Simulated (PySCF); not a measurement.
Gas-phase reaction: 2 CH2Cl2 + C2H2 (acetylene) + 6 H → 4 CH3Cl

Computed with PySCF (xtb for GFN2) and rigid-rotor harmonic-oscillator thermochemistry at 1 bar. The comparison is the NASA 1993 polynomial table, which mixes measured and estimated data. † marks an energy on the PBE0/def2-TZVP geometry and frequencies; other levels use their own. MP2 and CCSD(T) freeze the core. Open shells (unrestricted): H (multiplicity 2); the rest are closed-shell singlets. GFN2 has no spin-polarisation term. MP2 isn't extrapolated to the basis-set limit. CCSD(T) isn't extrapolated to the basis-set limit.

Levels: a) CCSD(T)/def2-SVP†; b) PBE0/def2-TZVP; c) MP2/def2-SVP†; d) GFN2-xTB; e) HF/def2-TZVP†.

### Question
Order the levels by the distance of their ΔH°(298 K) from the table for this reaction, closest first.

### Answer
b (+15 kJ), a (+56 kJ), c (+128 kJ), d (-240 kJ), e (+283 kJ)

The table gives -1673 kJ. The order holds for this reaction alone, and for the 1993 entries, some of which have been revised since.
